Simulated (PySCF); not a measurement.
Gas-phase reaction: C2F4 + 2 C3H6 (cyclic) ⇌ 4 CH2CHF

Energies from PySCF (xtb for GFN2), thermal terms from the rigid-rotor harmonic-oscillator model, ideal gas at 1 bar. † marks an energy on the PBE0/def2-TZVP geometry and frequencies; other levels use their own. CCSD(T) freezes the core. All species are closed-shell singlets. CCSD(T) isn't extrapolated to the basis-set limit; its ΔH°(298 K) is 25.4 kJ in def2-SVP and -2.1 kJ in def2-TZVPP. The harmonic model lacks anharmonicity and excited electronic states, which grow with temperature; levels with a mode under 35 cm⁻¹ are left out.

ΔH° and ΔS° at 298 K: BLYP/def2-TZVP† -67 kJ, 237 J/K; CCSD(T)/def2-SVP† 25 kJ, 237 J/K; CCSD(T)/def2-TZVPP† -2 kJ, 237 J/K; GFN2-xTB 105 kJ, 234 J/K.

Q: With the heat capacities included, give log10 K (1 bar) at 600, 800, 1000, 1400, 1800 K from BLYP/def2-TZVP†, CCSD(T)/def2-SVP†, CCSD(T)/def2-TZVPP†, GFN2-xTB.

A: 
| T (K) | BLYP/def2-TZVP† | CCSD(T)/def2-SVP† | CCSD(T)/def2-TZVPP† | GFN2-xTB |
|---|---|---|---|---|
| 600 | 18.3 | 10.2 | 12.6 | 3.1 |
| 800 | 16.8 | 10.7 | 12.5 | 5.5 |
| 1000 | 15.9 | 11.0 | 12.5 | 6.8 |
| 1400 | 14.8 | 11.3 | 12.4 | 8.4 |
| 1800 | 14.1 | 11.5 | 12.3 | 9.2 |
